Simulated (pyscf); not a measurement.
Optimised with ωB97X-D3(BJ)/def2-SVP in PySCF.

Task: For the elementary gas-phase step H₃Si–Cl + Cl–In=Te → H₃Si–Te–In(Cl)–Cl (singlet surface; Cl–Si broken, Cl–In, Si–Te formed), what barrier and reaction energy does ωB97M-D3(BJ)/def2-TZVP give, measured from the separated reactants?

Result: ΔE‡ = 0.44 eV, ΔE = -1.02 eV. Zero-point energy shifts the barrier by +0.02 eV. It is an addition across a multiple bond or ene-type step, with an imaginary mode of 270i cm⁻¹. On the reactant side the descent ends in a bound adduct, 0.35 eV under the separated species and 0.52 eV under the saddle at ωB97X-D3(BJ)/def2-TZVP. At ωB97X-D3(BJ) the barrier from the zero used here is 0.17 eV. One saddle was located; it need not be the lowest between these sides. Elements past Kr carry the def2 core potentials, without spin-orbit coupling.
